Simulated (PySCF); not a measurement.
Gas-phase reaction: 2 AlOCl + 2 Cl2 → 2 AlCl3 + O2

Energies from PySCF, thermal terms from the rigid-rotor harmonic-oscillator model, ideal gas at 1 bar. 'Table' is the NASA 1993 thermochemical table (part measured, part estimated). After a fit of one offset per element over all species, the range-separated, M06-2X, PBE0/def2-QZVP and CCSD(T)/def2-TZVPP enthalpies, where run, lie to one side of the table for AlOCl (+112 kJ/mol): a fault of the table's entry, another state or a shared error of the levels is possible; this was not checked at source. S°(298 K) at PBE0/def2-TZVP differs from the NASA 1993 table for AlOCl (+8 J/mol/K); whether the harmonic model or the table's entry is off was not settled. † marks an energy on the PBE0/def2-TZVP geometry and frequencies; other levels use their own. MP2 and CCSD(T) freeze the core. 6-31G* has spherical d functions here. Open shells (unrestricted): O2 (multiplicity 3); the rest are closed-shell singlets. B3LYP is the form with VWN-RPA correlation. For this reaction the table lies outside the span of B3LYP, CCSD(T), M06-2X, MP2, PBE0, r2SCAN, ωB97M-V, ωB97X-V in their largest bases here; which side is off was not settled. MP2 isn't extrapolated to the basis-set limit; its ΔH°(298 K) is -823.5 kJ in def2-SVP and -709.6 kJ in def2-TZVPP. CCSD(T) isn't extrapolated to the basis-set limit; its ΔH°(298 K) is -827.6 kJ in def2-SVP and -730.6 kJ in def2-TZVPP. The harmonic model lacks anharmonicity and excited electronic states, which grow with temperature; levels with a mode under 35 cm⁻¹ are left out. The table's entry may be an old estimate for AlOCl, AlCl3 (not checked at source). Warning, large T1 diagnostic: AlOCl (CCSD(T)/def2-TZVPP†).

```json
[
 {"level": "table", "ΔH°(298 K), kJ": "-473.0", "minus table": "-", "ΔG°(1400 K), kJ": "-322.3"},
 {"level": "B3LYP/6-31G*", "ΔH°(298 K), kJ": "-774.4", "minus table": "-301.4", "ΔG°(1400 K), kJ": "-591.3"},
 {"level": "B3LYP/def2-TZVP†", "ΔH°(298 K), kJ": "-707.1", "minus table": "-234.1", "ΔG°(1400 K), kJ": "-531.3"},
 {"level": "BLYP/def2-TZVP†", "ΔH°(298 K), kJ": "-635.2", "minus table": "-162.2", "ΔG°(1400 K), kJ": "-459.4"},
 {"level": "CCSD(T)/def2-TZVPP†", "ΔH°(298 K), kJ": "-730.6", "minus table": "-257.6", "ΔG°(1400 K), kJ": "-554.8"},
 {"level": "HF/def2-TZVP†", "ΔH°(298 K), kJ": "-940.7", "minus table": "-467.7", "ΔG°(1400 K), kJ": "-764.9"},
 {"level": "MP2/def2-TZVPP†", "ΔH°(298 K), kJ": "-709.6", "minus table": "-236.6", "ΔG°(1400 K), kJ": "-533.8"},
 {"level": "PBE/def2-TZVP†", "ΔH°(298 K), kJ": "-679.3", "minus table": "-206.3", "ΔG°(1400 K), kJ": "-503.5"},
 {"level": "PBE0/def2-QZVP†", "ΔH°(298 K), kJ": "-752.8", "minus table": "-279.8", "ΔG°(1400 K), kJ": "-577.0"},
 {"level": "PBE0/def2-SVP†", "ΔH°(298 K), kJ": "-862.2", "minus table": "-389.2", "ΔG°(1400 K), kJ": "-686.4"},
 {"level": "PBE0/def2-TZVP", "ΔH°(298 K), kJ": "-763.1", "minus table": "-290.1", "ΔG°(1400 K), kJ": "-587.3"},
 {"level": "ωB97X-V/def2-TZVP†", "ΔH°(298 K), kJ": "-783.9", "minus table": "-310.9", "ΔG°(1400 K), kJ": "-608.1"}
]
```
